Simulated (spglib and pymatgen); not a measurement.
**BiSbPt: one structure**

Given:

```
CELL_PARAMETERS angstrom
      6.63715     0.00000     0.00000
      0.00000     6.63715     0.00000
      0.00000     0.00000     6.63715
ATOMIC_POSITIONS crystal
  Sb 0.87358 0.12642 0.62642
  Sb 0.62642 0.87358 0.12642
  Sb 0.37358 0.37358 0.37358
  Sb 0.12642 0.62642 0.87358
  Bi 0.12770 0.87230 0.37230
  Bi 0.37230 0.12770 0.87230
  Bi 0.62770 0.62770 0.62770
  Bi 0.87230 0.37230 0.12770
  Pt 0.49056 0.50944 0.00944
  Pt 0.00944 0.49056 0.50944
  Pt 0.99056 0.99056 0.99056
  Pt 0.50944 0.00944 0.49056
```

Problem. Reduce this cell to its standard setting and name the space group.

Solution. Cubic, point group 23, Pearson symbol cP12; the primitive cell holds 12 atoms. Sites, in one of the equivalent choices of origin:

Space group P2₁3 (No. 198); a = 6.6372 Å, b = 6.6372 Å, c = 6.6372 Å, α = 90.00°, β = 90.00°, γ = 90.00°

```csv
atom,site,symmetry,x,y,z
Sb,4a,.3.,0.3736,0.3736,0.3736
Bi,4a,.3.,0.6277,0.6277,0.6277
Pt,4a,.3.,0.9906,0.9906,0.9906
```

The structure is the DFT-relaxed one (GGA, GGA+U or r2SCAN) of Materials Project entry mp-1227441. By spglib and pymatgen, symprec 0.01 Å.
